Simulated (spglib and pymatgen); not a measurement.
TcIr in P-6m2

```cif
data_IrTc
_chemical_formula_sum 'Tc1 Ir1'
_space_group_name_H-M_alt 'P-6m2'
_space_group_IT_number 187
_space_group_name_Hall 'P -6 2'
_cell_length_a 2.73991
_cell_length_b 2.73991
_cell_length_c 4.35546
_cell_angle_alpha 90.000
_cell_angle_beta 90.000
_cell_angle_gamma 120.000
loop_
_atom_site_label
_atom_site_type_symbol
_atom_site_symmetry_multiplicity
_atom_site_Wyckoff_symbol
_atom_site_fract_x
_atom_site_fract_y
_atom_site_fract_z
_atom_site_occupancy
Tc1 Tc 1 a 0.00000 0.00000 0.00000 1
Ir1 Ir 1 d 0.33333 0.66667 0.50000 1
```

Task: What layers does a cut along (100) meet, and what is the surface unit cell?

Result: Surface mesh 2.740 Å × 4.355 Å, angle 90.0°, area 11.93 Å². The stacking repeats (up to a lateral shift) every 2.373 Å. Layers (atoms within 0.1 Å grouped), per mesh:

```tsv
layer	height (Å)	atoms	gap to next (Å)
1	0.00	Tc	0.79
2	0.79	Ir	1.58
```

The structure is the DFT-relaxed one (GGA, GGA+U or r2SCAN) of Materials Project entry mp-1217409. By spglib and pymatgen, symprec 0.01 Å.
